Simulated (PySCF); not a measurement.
Gas-phase reaction: Al2H6 + 3 C2H2 (acetylene) + 4 Cl → 2 Al(CH3)2Cl + 2 CCl

Method: PySCF energies plus ideal-gas RRHO corrections (1 bar). † marks an energy on the PBE0/def2-TZVP geometry and frequencies. MP2 and CCSD(T) freeze the core. Open shells (unrestricted): Cl (multiplicity 2), CCl (multiplicity 2); the rest are closed-shell singlets. Spin-orbit splitting is ignored; it lowers the true energy and changes the entropy of Cl, CCl. Al2H6, Al(CH3)2Cl: computed as isolated molecules; such fragments, hydroxides, amides, oligomers or adducts are transient or little studied in the gas. MP2 isn't extrapolated to the basis-set limit. CCSD(T) isn't extrapolated to the basis-set limit.

CCSD(T)/def2-TZVPP† gives ΔH°(298 K) = -903 kJ.

**Question.** What do ωB97M-V/def2-TZVP†, MP2/def2-SVP†, r2SCAN/def2-TZVP† give?

**Answer.** ωB97M-V/def2-TZVP†: -976 kJ; MP2/def2-SVP†: -812 kJ; r2SCAN/def2-TZVP†: -1021 kJ. For scale, ΔH°(298 K) is -903 kJ at this level, -976 kJ at ωB97M-V/def2-TZVP†, and runs from -1171 to -721 kJ over the 19 levels computed.
